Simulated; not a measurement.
Job for the program: R-PBE0/def2-TZVPP on CH3GeNO (SMILES O=C=[N][GeH3]), a point of a torsion scan.

Input for the program:
```yaml
crystal:
  periodic: [false, false, false]
  atoms:
    - {symbol: O, position_ang: [3.04121068, -0.07749459, 0.09946594]}
    - {symbol: C, position_ang: [1.88651081, -0.05133600, 0.06051304]}
    - {symbol: N, position_ang: [0.70010359, -0.03228422, 0.01322978]}
    - {symbol: Ge, position_ang: [-1.07965225, 0.05185958, -0.00458202]}
    - {symbol: H, position_ang: [-1.45826956, 0.41141257, -1.40264404]}
    - {symbol: H, position_ang: [-1.46034581, 1.10469840, 0.98295254]}
    - {symbol: H, position_ang: [-1.55749518, -1.30584587, 0.38975237]}
basis:
  gaussian:
    orbitals: def2-TZVPP
hamiltonian:
  xc: {name: PBE0}
scf: {lower_state_search: off}
```

Output:

```
WARN dft: RAYON_NUM_THREADS=1 ignored (pool sized by the plan → 1); use --threads N
Functional definition: PBE0
these checks for a lower state are left out or cut short: stability, starts, cluster_reference, orbital_swaps, neighbouring_geometries, increment
integrals: 0.09 GiB planned
1064 factors; their error is unknown
mean field: 0.83 GiB planned
mean field evaluation 1: about -61125.5246 eV, gradient 5.7e1 eV
mean field evaluation 2: about -61121.7201 eV, gradient 7.2e1 eV
mean field evaluation 4: about -61130.5918 eV, gradient 4.7e0 eV
mean field evaluation 8: about -61130.6346 eV, gradient 2.8e-1 eV
mean field evaluation 16: about -61130.9236 eV, gradient 1.8e-5 eV
mean field -61130.92356378 eV, -2246.5200049406 hartree, gradient 4.5e-6 eV, S^2 0.000000; 0 other end points of the search recorded, 0 dependent functions left out
reference -61130.92359191 eV, -2246.5200059744 hartree; 28, 28 occupied and 155, 155 virtual orbitals, 1064 factors
Total energy: -61130.92359191 eV, -2246.5200059744 hartree
Checks for a lower state left out: stability, starts, cluster_reference, orbital_swaps, neighbouring_geometries, increment
```

Self-consistency was reached.

Cost: very roughly 2.4 core-seconds.
